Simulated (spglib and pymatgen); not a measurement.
Space group Fm-3m (No. 225); a = b = c = 8.1084 Å, α = β = γ = 90.00°

```
atom  site  symmetry       x       y       z
----  ----  --------  ------  ------  ------
K       8c      -43m  0.2500  0.2500  0.2500
Li      4b      m-3m  0.5000  0.5000  0.5000
Ga      4a      m-3m  0.0000  0.0000  0.0000
F      24e      4m.m  0.0000  0.0000  0.2385
```

Question: Do the factor-group analysis of the Γ-point phonons.

Answer: Point group m-3m, 10 atoms in the primitive cell, 30 modes. Γ = A1g + Eg + T1g + 2T2g + 5T1u + T2u. Acoustic: T1u. IR active: 4T1u. Raman active: A1g + Eg + 2T2g. Silent: T1g + T2u. (Labels as in phonopy's character tables, standard setting.)

Structure: Materials Project mp-1111112, relaxed with DFT. (spglib and pymatgen; tolerance 0.01 Å.)
